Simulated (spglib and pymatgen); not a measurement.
```cif
data_Ga4Ge12Ni8
_chemical_formula_sum 'Ga4 Ni8 Ge12'
_space_group_name_H-M_alt 'C2221'
_space_group_IT_number 20
_space_group_name_Hall 'C 2c 2'
_cell_length_a 5.74426
_cell_length_b 10.87711
_cell_length_c 5.73983
_cell_angle_alpha 90.000
_cell_angle_beta 90.000
_cell_angle_gamma 90.000
loop_
_atom_site_label
_atom_site_type_symbol
_atom_site_symmetry_multiplicity
_atom_site_Wyckoff_symbol
_atom_site_fract_x
_atom_site_fract_y
_atom_site_fract_z
_atom_site_occupancy
Ga1 Ga 4 a 0.24972 0.00000 0.00000 1
Ni1 Ni 4 b 0.00000 0.36570 0.25000 1
Ni2 Ni 4 b 0.00000 0.13415 0.25000 1
Ge1 Ge 4 a 0.75019 0.00000 0.00000 1
Ge2 Ge 8 c 0.34342 0.24954 0.09321 1
```

**Question.** Describe the stacking of atomic layers parallel to (010) and the surface mesh of an ideal cut.

**Answer.** Surface mesh 5.740 Å × 5.744 Å, angle 90.0°, area 32.97 Å². The stacking repeats (up to a lateral shift) every 5.439 Å. Layers (atoms within 0.1 Å grouped), per mesh:

```csv
layer,height (Å),atoms,gap to next (Å)
1,0.00,Ni2,1.26
2,1.26,Ge4,1.26
3,2.52,Ni2,1.46
4,3.98,Ga2 Ge2,1.46
```

The structure is the DFT-relaxed one (GGA, GGA+U or r2SCAN) of Materials Project entry mp-1224885. Worked out with spglib and pymatgen to 0.01 Å.
